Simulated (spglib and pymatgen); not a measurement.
Space group C2/m (No. 12); a = 14.7243 Å, b = 3.7821 Å, c = 10.1587 Å, α = γ = 90.00°, β = 132.78°

| atom | site | symmetry | x | y | z |
|---|---|---|---|---|---|
| Ti | 4i | m | 0.3812 | 0.0000 | 0.4679 |
| Ti | 4i | m | 0.1626 | 0.5000 | 0.2175 |
| Bi | 4i | m | 0.1097 | 0.0000 | 0.8592 |
| O | 4i | m | 0.2088 | 0.5000 | 0.0499 |
| O | 4i | m | 0.1258 | 0.5000 | 0.3551 |
| O | 4i | m | 0.4363 | 0.0000 | 0.3306 |
| O | 4i | m | 0.2009 | 0.0000 | 0.2395 |
| O | 4i | m | 0.1446 | 0.0000 | 0.5705 |
| O | 2b | 2/m | 0.0000 | 0.5000 | 0.0000 |

Task: Decompose the zone-centre vibrations into irreducible representations and say which are IR or Raman active.

Result: Point group 2/m, 17 atoms in the primitive cell, 51 modes. Γ = 16Ag + 8Bg + 9Au + 18Bu. Acoustic: Au + 2Bu. IR active: 8Au + 16Bu. Raman active: 16Ag + 8Bg. Silent: none. (Labels as in phonopy's character tables, standard setting.)

The structure is the DFT-relaxed one (GGA, GGA+U or r2SCAN) of Materials Project entry mp-28962. (spglib and pymatgen; tolerance 0.01 Å.)
